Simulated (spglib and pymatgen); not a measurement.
LaInPt: a form to analyse

An unreduced description of a crystal follows.

```
LaInPt
1.0
   11.58141    -6.68653     0.00000
   -3.86047     6.68653     4.18450
   -7.72094     0.00000     0.00000
In La Pt
3 3 3
Cartesian
  2.22278  -3.03956   0.90712
  5.05942  -4.67729   0.90712
 -1.63769   0.37150   0.90712
 -6.81504   4.77712   2.99937
  0.90590  -0.75865   2.99937
 -3.88823   2.00924   2.99937
 -0.69214   2.00924   2.99937
 -0.69222  -2.44841   0.90712
 -4.55265  -0.21959   0.90712
```

Problem. Reduce this cell to its standard setting and name the space group.

Solution. Hexagonal, point group -6m2, Pearson symbol hP9; the primitive cell holds 9 atoms. Sites, in one of the equivalent choices of origin:

Space group P-62m (No. 189); a = 7.721 Å, b = 7.721 Å, c = 4.184 Å, α = 90.00°, β = 90.00°, γ = 120.00°

```
atom  site  symmetry       x       y       z
----  ----  --------  ------  ------  ------
La      3g       m2m  0.4140  0.4140  0.5000
In      3f       m2m  0.0000  0.2449  0.0000
Pt      2c      -6..  0.3333  0.6667  0.0000
Pt      1b      -62m  0.0000  0.0000  0.5000
```

Coordinates from mp-20451 of the Materials Project (computed, not measured). (spglib and pymatgen; tolerance 0.01 Å.)
